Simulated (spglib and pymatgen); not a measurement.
Space group P-62m (No. 189); a = 7.697 Å, b = 7.697 Å, c = 4.030 Å, α = 90.00°, β = 90.00°, γ = 120.00°

```csv
atom,site,symmetry,x,y,z
Nd,3f,m2m,0.0000,0.5933,0.0000
Cd,3g,m2m,0.7483,0.7483,0.5000
Pd,2d,-6..,0.3333,0.6667,0.5000
Pd,1a,-62m,0.0000,0.0000,0.0000
```

### Question
Do the factor-group analysis of the Γ-point phonons.

### Answer
Point group -6m2, 9 atoms in the primitive cell, 27 modes. Γ = 2A1' + 2A2' + 7E' + A1'' + 4A2'' + 2E''. Acoustic: E' + A2''. IR active: 6E' + 3A2''. Raman active: 2A1' + 6E' + 2E''. Silent: 2A2' + A1''. (Labels as in phonopy's character tables, standard setting.)

The structure is the DFT-relaxed one (GGA, GGA+U or r2SCAN) of Materials Project entry mp-1206604. Analysis: spglib and pymatgen, 0.01 Å.
